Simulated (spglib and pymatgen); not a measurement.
Simulated powder pattern, Co Kα, λ = 1.79026 Å (kinematic, ideal powder, no thermal factors, no anomalous dispersion; the 14 strongest lines at most, above 1 %, up to 2θ = 90°):

```tsv
2θ (°)	I/Imax (%)
16.89	100
23.98	28
28.09	43
32.96	55
34.17	14
35.16	78
43.01	31
43.98	20
48.83	17
56.04	31
58.07	14
71.75	15
78.94	13
80.67	17
```

Problem. Pick the candidate that matches the pattern.
A. As2O5, P4₁2₁2 (No. 92), a = b = 8.6186 Å, c = 4.6339 Å, α = β = γ = 90.00°
B. V2O5, Pnma (No. 62), a = 9.9843 Å, b = 3.5724 Å, c = 9.9715 Å, α = β = γ = 90.00°
C. As2S3, P2₁/c (No. 14), a = 4.4718 Å, b = 10.0422 Å, c = 12.1989 Å, α = γ = 90.00°, β = 110.99°
D. WO3, P2₁/c (No. 14), a = 7.7189 Å, b = 7.6802 Å, c = 7.7510 Å, α = γ = 90.00°, β = 90.18°

Solution. A, As2O5, P4₁2₁2 (No. 92), a = b = 8.6186 Å, c = 4.6339 Å, α = β = γ = 90.00°

Other candidates: V2O5, DFT-relaxed, Materials Project mp-25288; WO3, DFT-relaxed, Materials Project mp-619461; As2S3, DFT-relaxed, Materials Project mp-641.

Structure: Materials Project mp-555434, relaxed with DFT. (spglib and pymatgen; tolerance 0.01 Å.)
